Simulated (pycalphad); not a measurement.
An equivalent pycalphad script:

```python
from pycalphad import Database, equilibrium, calculate, variables as v
import numpy as np
db = Database('COST507.tdb')
comps = ['ZR', 'SN', 'VA']
phases = ['BCC_A2', 'BCT_A5', 'HCP_A3', 'LIQUID', 'OMEGA', 'SN2ZR', 'SN3ZR5', 'SNZR4']
eq = equilibrium(db, comps, phases, {v.X('SN'): 0.861, v.T: np.arange(2000, 499, -25), v.P: 101325, v.N: 1}, output=['HM', 'SM'])
```

CALPHAD calculation (pycalphad, COST 507 light-alloy database (1999)), 1 atm. These are 1990s assessments: newer ones move some temperatures and phases. Amounts are mole fractions of atoms.

Results at three of the temperatures:

```
T = 1250.00 K, P = 101325 Pa, N = 1 mol of atoms
G = -117773 J/mol, H = 4718 J/mol, S = 97.99 J/(mol K)  (SER reference)
chemical potentials (J/mol): Zr -223855, Sn -100647
phase             fraction      x(Zr)      x(Sn)
LIQUID              0.7841     0.0855     0.9145
SN2ZR               0.2159     0.3333     0.6667
```

```
T = 1175.00 K, P = 101325 Pa, N = 1 mol of atoms
G = -110574 J/mol, H = 62 J/mol, S = 94.16 J/(mol K)  (SER reference)
chemical potentials (J/mol): Zr -224889, Sn -92119
phase             fraction      x(Zr)      x(Sn)
LIQUID              0.7266     0.0659     0.9341
SN2ZR               0.2734     0.3333     0.6667
```

```
T = 1125.00 K, P = 101325 Pa, N = 1 mol of atoms
G = -105920 J/mol, H = -2368 J/mol, S = 92.05 J/(mol K)  (SER reference)
chemical potentials (J/mol): Zr -225435, Sn -86626
phase             fraction      x(Zr)      x(Sn)
LIQUID              0.7007     0.0560     0.9440
SN2ZR               0.2993     0.3333     0.6667
```

Changes of the phase set, refined by bisection:

```tsv
T (K)	phases above	phases below
1370.1	LIQUID	LIQUID + SN2ZR
502.0	LIQUID + SN2ZR	BCT_A5 + SN2ZR
```

Database names, with the compositions (at.%) that they take in these runs: SN2ZR: Sn 67 Zr 33. BCT_A5 is bct (Sn).
